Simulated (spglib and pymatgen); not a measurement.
Lu4Ga12Pd in Im-3m

Space group Im-3m (No. 229); a = 8.4536 Å, b = 8.4536 Å, c = 8.4536 Å, α = 90.00°, β = 90.00°, γ = 90.00°

```csv
atom,site,symmetry,x,y,z
Lu,8c,.-3m,0.2500,0.2500,0.2500
Ga,12d,-4m.2,0.0000,0.2500,0.5000
Ga,12e,4m.m,0.0000,0.0000,0.2970
Pd,2a,m-3m,0.0000,0.0000,0.0000
```

### Question
Expand the sites to the full conventional cell.

### Answer
34 atoms, in fractional coordinates:

```json
[
 {"atom": "Lu", "x": "0.2500", "y": "0.2500", "z": "0.2500"},
 {"atom": "Lu", "x": "0.2500", "y": "0.2500", "z": "0.7500"},
 {"atom": "Lu", "x": "0.2500", "y": "0.7500", "z": "0.2500"},
 {"atom": "Lu", "x": "0.2500", "y": "0.7500", "z": "0.7500"},
 {"atom": "Lu", "x": "0.7500", "y": "0.2500", "z": "0.2500"},
 {"atom": "Lu", "x": "0.7500", "y": "0.2500", "z": "0.7500"},
 {"atom": "Lu", "x": "0.7500", "y": "0.7500", "z": "0.2500"},
 {"atom": "Lu", "x": "0.7500", "y": "0.7500", "z": "0.7500"},
 {"atom": "Ga", "x": "0.0000", "y": "0.2500", "z": "0.5000"},
 {"atom": "Ga", "x": "0.0000", "y": "0.5000", "z": "0.2500"},
 {"atom": "Ga", "x": "0.0000", "y": "0.5000", "z": "0.7500"},
 {"atom": "Ga", "x": "0.0000", "y": "0.7500", "z": "0.5000"},
 {"atom": "Ga", "x": "0.2500", "y": "0.0000", "z": "0.5000"},
 {"atom": "Ga", "x": "0.2500", "y": "0.5000", "z": "0.0000"},
 {"atom": "Ga", "x": "0.5000", "y": "0.0000", "z": "0.2500"},
 {"atom": "Ga", "x": "0.5000", "y": "0.0000", "z": "0.7500"},
 {"atom": "Ga", "x": "0.5000", "y": "0.2500", "z": "0.0000"},
 {"atom": "Ga", "x": "0.5000", "y": "0.7500", "z": "0.0000"},
 {"atom": "Ga", "x": "0.7500", "y": "0.0000", "z": "0.5000"},
 {"atom": "Ga", "x": "0.7500", "y": "0.5000", "z": "0.0000"},
 {"atom": "Ga", "x": "0.0000", "y": "0.0000", "z": "0.2970"},
 {"atom": "Ga", "x": "0.0000", "y": "0.0000", "z": "0.7030"},
 {"atom": "Ga", "x": "0.0000", "y": "0.2970", "z": "0.0000"},
 {"atom": "Ga", "x": "0.0000", "y": "0.7030", "z": "0.0000"},
 {"atom": "Ga", "x": "0.2030", "y": "0.5000", "z": "0.5000"},
 {"atom": "Ga", "x": "0.2970", "y": "0.0000", "z": "0.0000"},
 {"atom": "Ga", "x": "0.5000", "y": "0.2030", "z": "0.5000"},
 {"atom": "Ga", "x": "0.5000", "y": "0.5000", "z": "0.2030"},
 {"atom": "Ga", "x": "0.5000", "y": "0.5000", "z": "0.7970"},
 {"atom": "Ga", "x": "0.5000", "y": "0.7970", "z": "0.5000"},
 {"atom": "Ga", "x": "0.7030", "y": "0.0000", "z": "0.0000"},
 {"atom": "Ga", "x": "0.7970", "y": "0.5000", "z": "0.5000"},
 {"atom": "Pd", "x": "0.0000", "y": "0.0000", "z": "0.0000"},
 {"atom": "Pd", "x": "0.5000", "y": "0.5000", "z": "0.5000"}
]
```

Structure: Materials Project mp-1190231, relaxed with DFT. Worked out with spglib and pymatgen to 0.01 Å.
